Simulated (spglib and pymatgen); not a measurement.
# NaGdTiO4 structure problem

```cif
data_Gd4Na4O16Ti4
_chemical_formula_sum 'Na4 Gd4 Ti4 O16'
_space_group_name_H-M_alt 'Pbcm'
_space_group_IT_number 57
_space_group_name_Hall '-P 2c 2b'
_cell_length_a 12.65409
_cell_length_b 5.42328
_cell_length_c 5.31103
_cell_angle_alpha 90.000
_cell_angle_beta 90.000
_cell_angle_gamma 90.000
loop_
_atom_site_label
_atom_site_type_symbol
_atom_site_symmetry_multiplicity
_atom_site_Wyckoff_symbol
_atom_site_fract_x
_atom_site_fract_y
_atom_site_fract_z
_atom_site_occupancy
Na1 Na 4 d 0.58627 0.00827 0.25000 1
Gd1 Gd 4 d 0.10661 0.52253 0.25000 1
Ti1 Ti 4 d 0.26520 0.00819 0.25000 1
O1 O 4 c 0.21548 0.25000 0.00000 1
O2 O 4 c 0.24365 0.75000 0.00000 1
O3 O 4 d 0.06525 0.93508 0.25000 1
O4 O 4 d 0.40344 0.04156 0.25000 1
```

### Question
Treat the ions as point charges Na +1, Gd +3, Ti +4, O -2: what are the Madelung potentials and the lattice sum per formula unit?

### Answer
Ewald energy -232.06 eV per NaGdTiO4 (-22390 kJ/mol). Potentials: Na (4d) -16.46 V, Gd (4d) -26.33 V, Ti (4d) -43.75 V, O (4c at 0.215, 0.250, 0.000) 27.47 V, O (4c at 0.244, 0.750, 0.000) 26.57 V, O (4d at 0.065, 0.935, 0.250) 24.42 V, O (4d at 0.403, 0.042, 0.250) 18.36 V (zero of potential: the cell average). This is the point-charge term alone, without repulsion, polarisation or covalency.

Structure: Materials Project mp-541513, relaxed with DFT. By spglib and pymatgen, symprec 0.01 Å.
